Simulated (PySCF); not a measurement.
Gas-phase reaction: GeF4 + 6 Cl → GeCl2 + 4 ClF

Method: PySCF energies (xtb for GFN2) plus ideal-gas RRHO corrections (1 bar). † marks an energy on the PBE0/def2-TZVP geometry and frequencies; other levels use their own. MP2 and CCSD(T) freeze the core. Open shells (unrestricted): Cl (multiplicity 2, electronic degeneracy 6); the rest are closed-shell singlets. GFN2 has no spin-polarisation term. Spin-orbit splitting is ignored; it lowers the true energy and changes the entropy of Cl. B3LYP is the form with VWN-RPA correlation. Ge: all electrons, no relativistic terms. MP2 isn't extrapolated to the basis-set limit; its ΔH°(298 K) is 321.6 kJ in def2-SVP and 154.3 kJ in def2-TZVPP. CCSD(T) isn't extrapolated to the basis-set limit; its ΔH°(298 K) is 296.5 kJ in def2-SVP and 168.4 kJ in def2-TZVPP. The harmonic model lacks anharmonicity and excited electronic states, which grow with temperature; levels with a mode under 35 cm⁻¹ are left out.

```json
[
 {"level": "B3LYP/def2-TZVP†", "ΔE electronic, kJ": "74", "ΔH°(298 K), kJ": "68", "ΔS°(298 K), J/K": "-147", "ΔG°(2000 K), kJ": "416"},
 {"level": "BLYP/def2-TZVP†", "ΔE electronic, kJ": "-6", "ΔH°(298 K), kJ": "-13", "ΔS°(298 K), J/K": "-147", "ΔG°(2000 K), kJ": "335"},
 {"level": "CCSD(T)/def2-TZVPP†", "ΔE electronic, kJ": "175", "ΔH°(298 K), kJ": "168", "ΔS°(298 K), J/K": "-147", "ΔG°(2000 K), kJ": "516"},
 {"level": "GFN2-xTB", "ΔE electronic, kJ": "-399", "ΔH°(298 K), kJ": "-404", "ΔS°(298 K), J/K": "-159", "ΔG°(2000 K), kJ": "-28"},
 {"level": "M06-2X/def2-TZVP†", "ΔE electronic, kJ": "121", "ΔH°(298 K), kJ": "115", "ΔS°(298 K), J/K": "-147", "ΔG°(2000 K), kJ": "463"},
 {"level": "MP2/def2-SVP†", "ΔE electronic, kJ": "328", "ΔH°(298 K), kJ": "322", "ΔS°(298 K), J/K": "-147", "ΔG°(2000 K), kJ": "670"},
 {"level": "MP2/def2-TZVPP†", "ΔE electronic, kJ": "161", "ΔH°(298 K), kJ": "154", "ΔS°(298 K), J/K": "-147", "ΔG°(2000 K), kJ": "502"},
 {"level": "PBE/def2-SVP", "ΔE electronic, kJ": "-9", "ΔH°(298 K), kJ": "-16", "ΔS°(298 K), J/K": "-145", "ΔG°(2000 K), kJ": "327"},
 {"level": "PBE0/def2-QZVP†", "ΔE electronic, kJ": "51", "ΔH°(298 K), kJ": "44", "ΔS°(298 K), J/K": "-147", "ΔG°(2000 K), kJ": "392"},
 {"level": "ωB97X-V/def2-TZVP†", "ΔE electronic, kJ": "79", "ΔH°(298 K), kJ": "73", "ΔS°(298 K), J/K": "-147", "ΔG°(2000 K), kJ": "421"}
]
```
ΔH° is lowest at GFN2-xTB and highest at MP2/def2-SVP†. No reference value is set beside these.
